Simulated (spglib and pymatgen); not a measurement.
Space group Pnma (No. 62); a = 7.042 Å, b = 4.415 Å, c = 7.713 Å, α = β = γ = 90.00°

```csv
atom,site,symmetry,x,y,z
Tm,4c,.m.,0.0082,0.2500,0.6993
Al,4c,.m.,0.1757,0.2500,0.0780
Au,4c,.m.,0.2839,0.2500,0.4060
```

### Question
Generate every atomic position in the conventional cell.

### Answer
12 atoms, in fractional coordinates:

```
atom       x       y       z
----  ------  ------  ------
Tm    0.0082  0.2500  0.6993
Tm    0.4918  0.7500  0.1993
Tm    0.5082  0.2500  0.8007
Tm    0.9918  0.7500  0.3007
Al    0.1757  0.2500  0.0780
Al    0.3243  0.7500  0.5780
Al    0.6757  0.2500  0.4220
Al    0.8243  0.7500  0.9220
Au    0.2161  0.7500  0.9060
Au    0.2839  0.2500  0.4060
Au    0.7161  0.7500  0.5940
Au    0.7839  0.2500  0.0940
```

Structure: Materials Project mp-1102248, relaxed with DFT. By spglib and pymatgen, symprec 0.01 Å.
